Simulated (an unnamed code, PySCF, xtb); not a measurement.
Homolysis of single bonds, series Si F-Cl. Isolated molecules, 0 K electronic values unless said otherwise. Strings in code marks are SMILES.

Quantity: homolytic bond dissociation enthalpy at 298 K (no spin–orbit term), in eV. Thermal and zero-point terms are GFN2-xTB rigid-rotor harmonic values (xtb).

Level 1: frozen-core CCSD(T)/cc-pVTZ // B3LYP-D3(BJ)/def2-TZVP (unnamed code)
Level 2: PBE-D3(BJ)/def2-TZVP // B3LYP-D3(BJ)/def2-TZVP (PySCF)
Level 3: B3LYP/6-311+G** // B3LYP-D3(BJ)/def2-TZVP (PySCF)
Level 4: BP86/6-31G* // B3LYP-D3(BJ)/def2-TZVP (PySCF)

| species | level 1 | level 2 | level 3 | level 4 |
|---|---|---|---|---|
| F–Si bond of `F[Si](F)(F)Cl`, giving `F[Si](F)Cl` and `[F]` | 6.81 | 6.81 | 6.32 | 6.77 |
| Si–Cl bond of `F[Si](F)(F)Cl`, giving `F[Si](F)F` and `[Cl]` | 4.95 | 5.00 | 4.56 | 4.87 |
| F–Si bond of `F[Si](F)(F)F`, giving `F[Si](F)F` and `[F]` | 6.94 | 6.92 | 6.43 | 6.92 |
